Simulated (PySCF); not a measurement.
NaH, SMILES [NaH].

The structure is a stationary point at B3LYP-D3(BJ)/def2-TZVPD.

Method: C-PCM-PBE0/def2-TZVPD (PySCF 2.14.0).

The values are the electrostatic part of the solvation free energy, E(continuum) − E(gas) at the gas-phase geometry, in a cavity of scaled van der Waals radii (PySCF's table); cavitation and dispersion terms are not included. A continuum can't describe solvent molecules that bind to the metal. In vacuum the orbital gap is 3.86 eV. The dipole moment in vacuum is 6.14 D.

Computed values in water (ε = 78.36), acetone (ε = 20.49), cyclohexanone (ε = 15.62):
| solvent | ε | ΔG(elec) (kcal/mol) | dipole (D) | gap (eV) |
|---|---|---|---|---|
| water | 78.36 | -16.4 | 8.07 | 5.76 |
| acetone | 20.49 | -15.6 | 8.00 | 5.66 |
| cyclohexanone | 15.62 | -15.3 | 7.97 | 5.62 |
